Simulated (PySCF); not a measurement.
Gas-phase reaction: GaH₃ + 2 N → GaNH₂ + NH

Energies from PySCF, thermal terms from the rigid-rotor harmonic-oscillator model, ideal gas at 1 bar. † marks an energy on the PBE0/def2-TZVP geometry and frequencies. Open shells (unrestricted): N (multiplicity 4), NH (multiplicity 3); the rest are closed-shell singlets. Ga: all electrons, no relativistic terms. GaH₃, GaNH₂: computed as isolated molecules; such fragments, hydroxides, amides, oligomers or adducts are transient or little studied in the gas.

LDA/def2-TZVP† gives ΔH°(298 K) = -778 kJ.

**Question.** What do PBE0/def2-SVP†, PBE/def2-TZVP†, HF/def2-TZVP† give?

**Answer.** PBE0/def2-SVP†: -632 kJ; PBE/def2-TZVP†: -703 kJ; HF/def2-TZVP†: -270 kJ. For scale, ΔH°(298 K) is -778 kJ at this level, -639 kJ at ωB97M-V/def2-TZVP†, and runs from -1167 to -224 kJ over the 20 levels computed.
